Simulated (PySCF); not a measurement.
Si(Cl)2(Br)(Me) (CH3BrCl2Si), SMILES Cl[Si](Cl)(C)Br.

The structure is a stationary point at TPSSh-D3(BJ)/def2-SVP.

Calculation: TPSSh-D3(BJ)/def2-SVP run with PySCF.

Frequencies are harmonic and unscaled.

```tsv
mode	ν (cm⁻¹)	IR (km/mol)	moving atoms (share of kinetic energy)
1	130	0.5	Cl 59 %, Br 19 %, C 12 %
2	138	0.9	Cl 53 %, C 20 %, Br 16 %, H 10 %
3	170	0.0	H 99 %
4	187	2.0	Br 29 %, C 26 %, Cl 23 %, H 19 %
5	201	1.7	Cl 35 %, C 26 %, H 23 %, Si 12 %
6	208	8.3	Cl 54 %, Si 25 %, C 12 %
7	385	33.0	Si 30 %, Cl 30 %, Br 20 %, C 15 %
8	532	128.5	Si 56 %, Cl 31 %
9	583	126.0	Si 56 %, Cl 36 %
10	749	73.3	Si 44 %, C 39 %, H 15 %
11	813	86.9	H 71 %, C 20 %, Si 8 %
12	817	75.5	H 70 %, C 20 %, Si 9 %
13	1286	14.7	H 78 %, C 21 %
14	1441	4.1	H 96 %
15	1442	2.7	H 96 %
16	3041	0.1	H 97 %
17	3146	0.4	H 91 %, C 9 %
18	3148	0.3	H 91 %, C 9 %
```
